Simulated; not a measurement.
Isomers named by SMILES, on B3LYP-D3(BJ)/def2-TZVP minima from an xTB conformer search, which can miss the lowest; no zero-point energy; PBE, r2SCAN and the hybrid carry no dispersion term.

Differences count from MP2/CBS(cc-pV(T+d)Z, cc-pV(Q+d)Z) + ΔCCSD(T)/cc-pV(T+d)Z; MP2/CBS(def2-TZVPP, def2-QZVPP) + ΔCCSD(T)/def2-TZVPP, levels with limits of their own (frozen cores; CBS by X⁻³).

Computed with the unnamed code, PySCF. Each number belongs to the level named with it.

The rows are a random draw from main-group cases up to Kr whose CCSD(T) is triple-zeta or extrapolated, small in T1 and free of flags.

The energy of the highest isomer run above the lowest (kcal/mol), and each level less it:

| system | comparison level | PBE/def2-TZVPP | r2SCAN/def2-TZVPP | B3LYP/def2-TZVPP | wB97M-V/def2-TZVPP | B3LYP/6-31G* | B3LYP/LANL2DZ |
|---|---|---|---|---|---|---|---|
| [SiH3][Se][SeH] over [SeH][SiH2][SeH] | 13.84 | -0.26 | 1.27 | -1.09 | 0.79 | -2.19 | -2.90 |
| O[Se][SiH3] over O[SiH2][SeH] | 51.54 | -4.35 | 0.11 | -1.88 | 0.11 | -4.84 | -13.84 |
| C[O][AlH][OH] over [CH3][Al]([OH])[OH] | 25.82 | -0.91 | -0.14 | -2.19 | -0.66 | -9.12 | -0.38 |
| N[SiH2][GeH3] over [SiH3][NH][GeH3] | 0.72 | -5.80 | -3.68 | -2.81 | -1.94 | -3.32 | 0.43 |
| C[NH][AlH][F] over [CH3][Al]([NH2])[F] | 21.76 | -0.57 | 0.69 | -0.81 | 0.03 | -5.23 | 2.94 |
| C[CH2][AlH2] over [CH3][AlH][CH3] | 14.90 | 0.37 | 1.23 | 0.24 | 0.25 | -2.19 | 2.97 |

Over these rows, PBE/def2-TZVPP: mean signed -1.921, mean absolute 2.044, median absolute 0.740; r2SCAN/def2-TZVPP: mean signed -0.086, mean absolute 1.188, median absolute 0.960; B3LYP/def2-TZVPP: mean signed -1.423, mean absolute 1.504, median absolute 1.484; wB97M-V/def2-TZVPP: mean signed -0.240, mean absolute 0.629, median absolute 0.457; B3LYP/6-31G*: mean signed -4.482, mean absolute 4.482, median absolute 4.081; B3LYP/LANL2DZ: mean signed -1.797, mean absolute 3.908, median absolute 2.915 kcal/mol. PBE lies above in 1 of 6; its largest difference is -5.80 kcal/mol (N[SiH2][GeH3] over [SiH3][NH][GeH3]), its smallest -0.26 kcal/mol ([SiH3][Se][SeH] over [SeH][SiH2][SeH]).
